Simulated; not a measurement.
# AgS (built on the sites of a database entry of CuO): phonons and vibrational spectra, part 2 of 2

How does AgS (built on the sites of a database entry of CuO) vibrate, and is this structure a minimum?

DFT PBEsol, scalar-relativistic, plane waves, PAW.

So far. Step 4 (Relaxing to small forces for the phonons): The forces vanish by symmetry and the pressure is 0.002 GPa, within the tolerances set. The cell now holds 17.38 Å³/atom. Step 5 (Linear response at the zone centre): Before it was imposed, the acoustic sum rule was missed by 4.5e-5 eV/Å². Small misses are needed for a sound result but don't prove that mesh and cutoff are converged. The lowest optical mode is real, 238 cm⁻¹. The relaxed cell has a = 5.180 Å (conventional setting).

The structure was built from a prototype and need not be the compound's stable phase.

## Step 6: Phonons on a q mesh

Stability and thermal properties need the whole zone. Linear response on a 4×4×4 q mesh gives force constants as far as a supercell of that size would.

Contents of input.yaml:

```yaml
crystal:
  lattice:
    - [0.0, 2.5901033185, 2.5901033185]
    - [2.5901033185, 0.0, 2.5901033185]
    - [2.5901033185, 2.5901033185, 0.0]
  atoms:
    - { symbol: Ag, position: [0.0, 0.0, 0.0] }
    - { symbol: S, position: [0.5, 0.5, 0.5] }
kpoints:
  mp_grid: { grid: [12, 12, 12] }
hamiltonian:
  xc: pbesol
scf:
  occupations: { method: methfessel_paxton, width: 0.15 }
output:
  eigenvalues: true
phonons:
  method: dfpt
  qmesh: [4, 4, 4]
  temperatures: { t_max: 1000, t_step: 50 }
  qpath:
    path:
      - [[0.0, 0.0, 0.0], [0.5, 0.0, 0.5], [0.625, 0.25, 0.625]]
      - [[0.375, 0.375, 0.75], [0.0, 0.0, 0.0], [0.5, 0.5, 0.5], [0.5, 0.25, 0.75], [0.5, 0.0, 0.5]]
    npoints: 10
```

Run with:

```console
> dft run input.yaml --threads 4 --pin off --max-ram 7168MiB --backend cpu --events-out ev --progress --plain --runs-dir out
```

Numbers of over 12 decimals in the logs are rounded to 6 here.

What it wrote:

```text
[...]
Crystal: 2 atoms, lattice volume = 34.752 Å³
Basis set: ecut = 420 eV, 645 PW (Γ), exchange–correlation on 50×50×50 points (8 copies of the dense FFT grid, shifted against one another)
Bands: 17, of which v1, the nominal top of the filled ones, is band 13 counted from 1 (12 counted from 0)
Symmetry: 48 space group operations
k-points: 72 of 1728
[...]
SCF iter   1: F=—  HF=-8407.117480 eV  |F-HF|=—  |Δ(HF+E_count)|=         —  Δρ=6.83e-3  dr2=1.65e-2  ethr=1.77e-3  ⟨swp⟩=5.0  Hψ=5914  notcnv=0
[...]
SCF iter   9: F=-8407.111887 eV  HF=-8407.111887 eV  |F-HF|=0.00e0  |Δ(HF+E_count)|=  1.82e-12  S|Δr|=    0.00e0  Δρ=5.93e-8  dr2=9.57e-13  ethr=1.00e-12  ⟨swp⟩=5.4  Hψ=4706  notcnv=0
SCF 1 converged in 9 iterations: F = -8407.111887 eV  dr2 = 9.57e-13
[...]
phonons: the bands overlap, so this run is a metal and interpolates without the dipole-dipole term. If the crystal is really an insulator or semiconductor, its LO-TO splitting is missing
NSCF: frozen V_eff on 72 k-points
[...]
DFPT response loops at q = (0, 0, 0) (fractional): preconditioner auto → Kerker (q_TF=auto, 2.583 Å⁻¹) (partly filled bands, converged f_vac=0.000); β = 1.00, the filter's whole step (`scf.mixing.beta` (0.50) is not read by the response loops under this deck's `scf.mixing.preconditioner`; to damp them name `kerker` or `kerker_dos`, under which they read `scf.mixing.beta`, and type it under 1.00, their step now; both keys bind the ground state too); Broyden in place of MSR1
[...]
SCF converged after 9 iterations
[...]
Free energy (F): -8407.111887 eV
[...]
Internal energy: -8407.109668 eV  (E = F + TS)
E sigma→0 (E₀):  -8407.111332 eV
Entropy (-TS):   -0.002219 eV (-1.110 meV/atom)
Fermi energy:    11.883673 eV
[...]
--- Band table (eV; the first three rows and the last of 72) ---
  k-point 0: bands = [... 9 lower, 7.6247, 10.7905, 10.7905, 10.7905, 14.5586, 22.0906, 22.0906, 22.0906]
  k-point 1: bands = [... 9 lower, 7.6566, 10.3817, 10.9718, 10.9718, 15.0497, 21.2814, 22.0288, 22.0288]
  k-point 2: bands = [... 9 lower, 7.7559, 9.6608, 11.4234, 11.4234, 15.9994, 20.2721, 21.5433, 21.5433]
  k-point 71: bands = [... 9 lower, 8.7831, 9.0613, 9.0613, 9.9916, 17.1061, 20.0391, 20.1758, 20.1758]
--- Phonons (Γ-DFPT): 2 representative perturbations + reference (Σ response iterations 6) ---
  ASR residual: 4.323e-5 → 0.000e0 eV/Å²; symmetrization residual: 2.146e-6 eV/Å²
  ASR residual per site (eV/Å²): 4.32e-5 7.06e-6
  Γ frequencies (cm⁻¹): 0.00 0.00 0.00 237.51 237.51 237.51
--- Phonons (arbitrary-q DFPT): 8 irreducible q on the 4×4×4 mesh ---
  q = [0.0000, 0.0000, 0.0000] (star 1, of the zone-centre solve; hermiticity 8.37e-7, symmetrization 1.36e-12): -0.00 -0.00 0.00 237.51 237.51 237.51
  q = [0.0000, 0.0000, 0.2500] (star 8, 2 solved perturbations on 936 of 1728 k-point pairs; hermiticity 9.25e-7, symmetrization 5.34e-13): 58.78 58.78 106.34 181.74 181.74 217.11
[...]
q = [0.0000, 0.2500, 0.2500] (star 6, 4 solved perturbations in 1608 linear systems a pass and spin channel, the states on 510 of 1728 k-point pairs; hermiticity 1.28e-6, symmetrization 2.97e-13): 40.71 40.71 74.60 129.82 235.63 235.63
[...]
sum rule: each row above includes the acoustic sum rule's correction from the zone centre's row sums; it moved no ω² by more than (0.33 cm⁻¹)²
  mesh force constants: q→R imaginary residual 6.50e-18; ASR residual 4.323e-5 → 0.000e0 eV/Å²; symmetrization residual 3.997e-15 eV/Å²
  interpolated dispersion: 62 rows × 6 modes
  density of states and harmonic sums: on the 24×24×24 q-mesh, interpolated from the force constants of a 4×4×4 supercell (no non-analytic term)
  largest difference from the sums on the solved wave vectors: F 2.58e-2 eV, S 2.92e-5 and C_V 9.07e-6 eV/K
  zero-point energy: 0.050657 eV/cell   skipped modes (ω ≤ 0): 136, of them read as no rigid motion or as one in doubt: 133 (3.192e-1 modes/cell left out, lowest -126.04 cm⁻¹)   left out of the sums: 5.32e-2 of the cell's modes: C_V's classical limit lies that fraction below 3 k_B per atom; for a crystal, a wire or a layer, F and S can be off by more, and a phonons.interpolated_qmesh denser along its periods is the remedy for the sampling
```

Run time: 3.8 min. Hardware: 4 threads of Arm Neoverse V1, shared host; peak memory 2.3 GiB.

Numbers from this step:

| Property | Result |
| --- | --- |
| sum-rule residual before enforcement | 4.32e-5 eV/Å² |
| lowest frequency on the path | -122.5 cm⁻¹ |
| highest frequency on the path or at a solved wavevector | 269.2 cm⁻¹ |
| lowest mode on the q mesh (acoustic modes at Γ apart) | -126.0 cm⁻¹ |

Frequencies (cm⁻¹) solved at each irreducible wavevector; negative means imaginary. Frequencies by wavevector, by row:

| q in reciprocal lattice units | star | mode 1 | mode 2 | mode 3 | mode 4 | mode 5 | mode 6 |
| --- | --- | --- | --- | --- | --- | --- | --- |
| 0 0 0 | 1 | 0 | 0 | 0 | 237.5 | 237.5 | 237.5 |
| 0 0 0.25 | 8 | 58.8 | 58.8 | 106.3 | 181.7 | 181.7 | 217.1 |
| 0 0 -0.5 | 4 | -103.1 | -103.1 | 114.8 | 114.8 | 146.3 | 228.9 |
| 0 0.25 0.25 | 6 | 40.7 | 40.7 | 74.6 | 129.8 | 235.6 | 235.6 |
| 0 0.25 -0.5 | 24 | 76.1 | 100.6 | 108.1 | 198.7 | 201.5 | 246 |
| 0 0.25 -0.25 | 12 | -126 | 66.2 | 117.8 | 135.4 | 173.4 | 234.2 |
| 0 -0.5 -0.5 | 3 | 54.6 | 54.6 | 91.8 | 252 | 252 | 264.8 |
| 0.25 -0.5 -0.25 | 6 | 62 | 76.5 | 76.5 | 122.7 | 247 | 247 |

Interpolated from a 4×4×4 q mesh. Phonon branches along the path, in cm⁻¹:

| point | branch 1 | branch 2 | branch 3 | branch 4 | branch 5 | branch 6 |
| --- | --- | --- | --- | --- | --- | --- |
| Γ | 0 | 0 | 0 | 238 | 238 | 238 |
| halfway | 41 | 41 | 75 | 130 | 236 | 236 |
| X | 55 | 55 | 92 | 252 | 252 | 265 |
| halfway | 61 | 69 | 94 | 240 | 240 | 268 |
| U | 61 | 94 | 98 | 199 | 213 | 267 |
| jump to K | 61 | 94 | 98 | 199 | 213 | 267 |
| halfway | -82 | 48 | 120 | 122 | 179 | 233 |
| Γ | 0 | 0 | 0 | 238 | 238 | 238 |
| halfway | 59 | 59 | 106 | 182 | 182 | 217 |
| L | -103 | -103 | 115 | 115 | 146 | 229 |
| halfway | 48 | 93 | 119 | 131 | 195 | 239 |
| W | 62 | 76 | 76 | 123 | 247 | 247 |
| halfway | 62 | 75 | 93 | 201 | 251 | 265 |
| X | 55 | 55 | 92 | 252 | 252 | 265 |

The phonon branches as a text plot (rows in cm⁻¹):

```
    261 |         **********                                *****
    245 |****   **** ***    ***  *******              ***********
    228 | *  ***        *      **   **  ****   *******  *
    212 |                **       ***     * ***        *      *
    196 |  *     *        **     *         *          *
    179 |                   ***** **        *                *
    163 |   *   *          *                 *       *      *
    147 |                        *             ******
    130 |    ***            ****              *     ********
    114 |                  * ****           ** *********
     98 |       ************     *                   ****    ****
     82 |      *        *   *     **       *            ******
     65 |   ***  **** *****  ***          * *       *  *********
     49 |  *    *    **         *****    *** *        *        **
     33 | * ****                 *****   *
     16 | **               *         *  *     *
      0 |*                            **             *
    -16 |
    -33 |
    -49 |                                          **
    -65 |                                      *
    -82 |                   *   *                  *
    -98 |                                       ***
   -114 |                    ***
         Γ           X  U|K            Γ         L        W     X
```

The phonon density of states has structure finer than the step of the table below, so its rows give means over 20 cm⁻¹, whole bins alone (the curve runs from -128 to 268 cm⁻¹). Peaks (cm⁻¹: height): 67.5: 0.0425, 102.5: 0.0394, 117.5: 0.0337, 132.5: 0.0373, 232.5: 0.0488.

Tetrahedra on a 24×24×24 mesh, mean over bins of 5 cm-1. Interpolated from a 4×4×4 q mesh. The phonon density of states by wavenumber; means over each step:

wavenumber (cm⁻¹), phonon density of states (1/cm⁻¹/cell) and a bar:
```
     -100     0.0028 #
      -80     0.0038 #
      -60     0.0032 #
      -40     0.0023 
      -20     0.0021 
        0     0.0023 
       20     0.0042 ##
       40     0.0142 #########
       60     0.0311 #######################
       80     0.0294 #####################
      100     0.0346 #########################
      120     0.0266 ###################
      140     0.0257 ##################
      160     0.0105 #######
      180     0.0136 #########
      200     0.0141 #########
      220     0.0242 #################
      240     0.0408 ##############################
```

The partial phonon density of states has structure finer than the step of the table below, so its rows give means over 20 cm⁻¹, whole bins alone (the curve runs from -134 to 287 cm⁻¹). Peaks (cm⁻¹: height): Ag 64.9: 0.0315, 101.9: 0.0295, 115.1: 0.0293, 136.3: 0.0335, 234.1: 0.00707; S -80.6: 0.00602, 62.2: 0.0130, 175.9: 0.0157, 197.1: 0.0146, 234.1: 0.0421.

Phonopy on the run's constants, 19x19x19 mesh, Gaussian sigma 3.0 cm-1. Interpolated from a 4×4×4 q mesh. The partial phonon density of states by wavenumber; means over each step; values in 1/cm⁻¹/cell:

| wavenumber (cm⁻¹) | Ag | S |
| --- | --- | --- |
| -120 | 1.4e-5 | 8.5e-4 |
| -100 | 6.8e-5 | 0.00293 |
| -80 | 1.6e-4 | 0.00377 |
| -60 | 3.8e-4 | 0.00326 |
| -40 | 3.4e-4 | 0.00197 |
| -20 | 3.8e-4 | 0.00201 |
| 0 | 1.5e-4 | 6.6e-4 |
| 20 | 0.00176 | 0.00198 |
| 40 | 0.00861 | 0.00496 |
| 60 | 0.0222 | 0.00959 |
| 80 | 0.0219 | 0.00758 |
| 100 | 0.0275 | 0.00755 |
| 120 | 0.0239 | 0.00325 |
| 140 | 0.0214 | 0.00403 |
| 160 | 0.00432 | 0.00510 |
| 180 | 0.00309 | 0.0106 |
| 200 | 0.00285 | 0.0121 |
| 220 | 0.00353 | 0.0202 |
| 240 | 0.00571 | 0.0354 |
| 260 | 0.00166 | 0.0121 |

Second derivatives of the energy by pair, one row for each kind of neighbour of each atom listed. Each entry sums the pair over the periodic images of the supercell that the q mesh stands for, and in a polar crystal it holds the long-range dipole part too. Force constants by pair, by row:

| atom | neighbour | distance (Å) | third of the trace (eV/Å²) | along the pair's line (eV/Å²) |
| --- | --- | --- | --- | --- |
| Ag1 | itself | 0 | 5.798 | – |
| Ag1 | S | 2.59 | -0.6975 | -2.113 |
| Ag1 | Ag | 3.663 | -0.043 | -0.3012 |
| Ag1 | S | 4.486 | 0.013 | 0.0795 |
| Ag1 | Ag | 5.18 | -0.0727 | -0.275 |
| Ag1 | S | 5.792 | -0.0414 | -0.0939 |
| Ag1 | Ag | 6.344 | -0.0012 | 2.00e-4 |
| Ag1 | Ag | 7.326 | 0.0322 | 0.0367 |
| S2 | itself | 0 | 3.933 | – |
| S2 | Ag | 2.59 | -0.6975 | -2.113 |
| S2 | S | 3.663 | -0.1229 | -0.7143 |
| S2 | Ag | 4.486 | 0.013 | 0.0795 |
| S2 | S | 5.18 | 0.4171 | 1.238 |
| S2 | Ag | 5.792 | -0.0414 | -0.0939 |
| S2 | S | 6.344 | -0.0062 | -0.0254 |
| S2 | S | 7.326 | 0.063 | 0.1394 |

Symmetry leaves 8 wavevectors to solve. The lowest mode among them, the acoustic zeros apart, lies at q = (0, 0.25, -0.25) and is imaginary, 126.0i cm⁻¹, so the energy falls along it.

## Step 7: Outcome

* space group after relaxation (within 0.01 Å): Fm-3m
* volume per atom: 17.4 Å³
* electronic character: no gap on this mesh
* highest optical mode at the zone centre (no LO-TO term): 238 cm⁻¹
* lowest optical zone-centre mode: 238 cm⁻¹
* lowest mode on the q mesh (acoustic modes at Γ apart): -126 cm⁻¹
* highest frequency on the path or at a solved wavevector: 269 cm⁻¹
* imaginary modes on the 4×4×4 q mesh: yes

Modes are clearly imaginary (beyond 10i cm⁻¹) at 2 of the 8 irreducible wavevectors, most at q = (0, 0.25, -0.25) (126.0i cm⁻¹), so this structure is not a minimum of the energy. The optical modes at Γ form one degenerate level at 238 cm⁻¹. The highest mode in this list at Γ, 237.5 cm⁻¹, is mostly motion of S (77 % of the kinetic energy). With no gap, or one that is small against the smearing, the frequencies hang on the k mesh and the smearing, most of all near Kohn anomalies. The phonon runs are without spin polarisation, although the cell has an odd electron count. The starting cell was built on a prototype and not taken from a measurement, so the phase need not exist. These are harmonic frequencies at zero temperature: anharmonic shifts, linewidths and thermal expansion are left out.

[Logs are printed without paths, hosts, clocks, repeated set-up lines and the standing remarks that a program may print on its own settings, such as how far it seeks lower states.]

[Hosts, paths, dates, database ids (printed as entryN), source tags and the programs' standing remarks are cut or masked in the printed files.]
